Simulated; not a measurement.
DFT, PBE, plane waves, its soft PAW files of 3 December: Al(111) slab of 16 layers, 1x1, N adatom, atoms displaced (Al16N), unrelaxed, 17 atoms. Basis and mesh were picked for this test and aren't claimed converged.

- cell: 2.86, 2.86, 46.67 Å; 90, 90, 60°
- distance to the nearest atom: 2.08 to 2.86 Å
- task: single point
- k mesh: 10×10×1
- hamiltonian.xc: pbe
- kind of files: paw
- scf.occupations.method: fermi_dirac
- scf.occupations.width: 0.2 eV
- output.forces: true
- binding of workers (--pin): off
- k-point pools (--kpoint-pools): 1
- memory maximum (--max-ram): 8GiB
- accuracy: medium (default)
- basis.precision: auto (default)
- basis.xc_grid: 2 (default)
- scf.eigensolver.kind: auto (default)
- scf.convergence.dr2_threshold: 1e-07 (default)
- scf.lower_state_search: light (default)
- k-points after symmetry: 52
- bands at the start: 47
- electrons: 53
- plane waves at Γ: 6503
- cutoff (eV): 420
- FFT grid: 20×20×320
- symmetry operations: 1

Settings of this run: scf.mixing.algorithm = anderson, scf.mixing.preconditioner = auto, scf.mixing.ndim = 1, scf.algorithm = auto; 4 threads.

```tsv
iteration	dr2 (eV)	Hψ
1	1.43e2	14940
2	6.45e2	7155
3	1.52e2	7946
4	1.30e3	7953
5	2.23e4	54229
6	5.46e2	33667
7	4.62e3	29219
8	3.37e2	21397
9	7.95e2	16213
10	6.77e2	14536
11	8.37e2	17576
12	3.54e2	13642
13	3.73e2	11861
14	1.43e3	18601
…	…	…
22	6.68e-2	4756
23	2.36e-2	4201
24	1.26e-2	4310
25	5.26e-3	4142
26	2.61e-3	4210
27	1.21e-3	4321
28	5.99e-4	4051
29	2.93e-4	4332
…	…	…
36	3.35e-6	4582
37	1.84e-6	4169
38	1.02e-6	4087
39	5.73e-7	4524
40	3.23e-7	4257
41	1.82e-7	4522
42	1.03e-7	4350
43	5.73e-8	20508
```

It converged after 43 SCF iterations.

Problem. Which change of one setting makes this cycle converge in far fewer steps?

Solution. One answer among several that fit: scf.mixing.ndim = not set (10 SCF iterations) or scf.mixing.ndim = 4 (10 SCF iterations) or scf.mixing.ndim = 16 (10 SCF iterations), all else kept. In that run the program took: scf.mixing.preconditioner LDOS, scf.eigensolver.kind band_cg, --slots 4. The first change moves the result by: energy under 0.001 meV/atom, forces (largest component) 0.21 meV/Å. Counts are of single runs.

Keys are those of the program.
